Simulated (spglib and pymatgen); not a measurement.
```
Ho4MgNi
1.0
    0.00000     6.74376     6.74376
    6.74376     0.00000     6.74376
    6.74376     6.74376     0.00000
Ho Mg Ni
16 4 4
Direct
  0.40397   0.78809   0.40397
  0.40397   0.40397   0.78809
  0.40397   0.40397   0.40397
  0.78809   0.40397   0.40397
  0.56229   0.93771   0.93771
  0.56229   0.56229   0.93771
  0.93771   0.56229   0.56229
  0.93771   0.93771   0.56229
  0.93771   0.56229   0.93771
  0.56229   0.93771   0.56229
  0.18592   0.81408   0.81408
  0.18592   0.18592   0.81408
  0.81408   0.18592   0.18592
  0.81408   0.81408   0.18592
  0.81408   0.18592   0.81408
  0.18592   0.81408   0.18592
  0.17108   0.48676   0.17108
  0.17108   0.17108   0.48676
  0.17108   0.17108   0.17108
  0.48676   0.17108   0.17108
  0.60818   0.17546   0.60818
  0.60818   0.60818   0.17546
  0.60818   0.60818   0.60818
  0.17546   0.60818   0.60818
```

Question: Find the space group, the conventional cell and the occupied Wyckoff positions.

Answer: Cubic, point group -43m, Pearson symbol cF96; the primitive cell holds 24 atoms. Sites, in one of the equivalent choices of origin:

Space group F-43m (No. 216); a = b = c = 13.488 Å, α = β = γ = 90.00°

```csv
atom,site,symmetry,x,y,z
Ho,16e,.3m,0.5960,0.5960,0.5960
Ho,24g,2.mm,0.0623,0.2500,0.2500
Ho,24f,2.mm,0.0000,0.0000,0.1859
Mg,16e,.3m,0.8289,0.8289,0.8289
Ni,16e,.3m,0.3918,0.3918,0.3918
```

Coordinates from mp-1212308 of the Materials Project (computed, not measured). By spglib and pymatgen, symprec 0.01 Å.
